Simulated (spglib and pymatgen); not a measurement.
The cell below is in an arbitrary setting: basis, origin, orientation and order of atoms are not standard.

```cif
data_O12Rh4Y4
_chemical_formula_sum 'O12 Rh4 Y4'
_space_group_name_H-M_alt 'P 1'
_space_group_IT_number 1
_cell_length_a 9.20775
_cell_length_b 5.22678
_cell_length_c 10.86027
_cell_angle_alpha 61.231
_cell_angle_beta 72.456
_cell_angle_gamma 124.587
loop_
_space_group_symop_operation_xyz
  'x, y, z'
loop_
_atom_site_label
_atom_site_type_symbol
_atom_site_fract_x
_atom_site_fract_y
_atom_site_fract_z
_atom_site_occupancy
O1 O 0.71165 0.01648 0.46573 1
O2 O 0.76142 0.38298 0.60464 1
O3 O 0.58901 0.54066 0.96573 1
O4 O 0.33091 0.25500 0.34647 1
O5 O 0.83091 0.40182 0.84647 1
O6 O 0.26142 0.61852 0.10464 1
O7 O 0.20827 0.77918 0.84647 1
O8 O 0.65850 0.17714 0.20756 1
O9 O 0.08901 0.39384 0.46573 1
O10 O 0.15850 0.41268 0.70756 1
O11 O 0.70827 0.63236 0.34647 1
O12 O 0.21165 0.16330 0.96573 1
Rh1 Rh 0.95996 0.39783 0.65610 1
Rh2 Rh 0.45996 0.89783 0.15610 1
Rh3 Rh 0.95996 0.39783 0.15610 1
Rh4 Rh 0.45996 0.89783 0.65610 1
Y1 Y 0.12624 0.95074 0.23982 1
Y2 Y 0.29368 0.28562 0.57238 1
Y3 Y 0.62624 0.51004 0.73982 1
Y4 Y 0.79368 0.84492 0.07238 1
```

Question: Determine the space group and list the independent atoms.

Answer: Orthorhombic, point group mmm, Pearson symbol oP20; the primitive cell holds 20 atoms. Sites, in one of the equivalent choices of origin:

Space group Pnma (No. 62); a = 5.759 Å, b = 7.580 Å, c = 5.227 Å, α = β = γ = 90.00°

| atom | site | symmetry | x | y | z |
|---|---|---|---|---|---|
| Y | 4c | .m. | 0.4163 | 0.2500 | 0.0296 |
| Rh | 4a | -1 | 0.0000 | 0.0000 | 0.0000 |
| O | 8d | 1 | 0.1904 | 0.0613 | 0.3234 |
| O | 4c | .m. | 0.0515 | 0.2500 | 0.8678 |

The structure is the DFT-relaxed one (GGA, GGA+U or r2SCAN) of Materials Project entry mp-1207629. (spglib and pymatgen; tolerance 0.01 Å.)
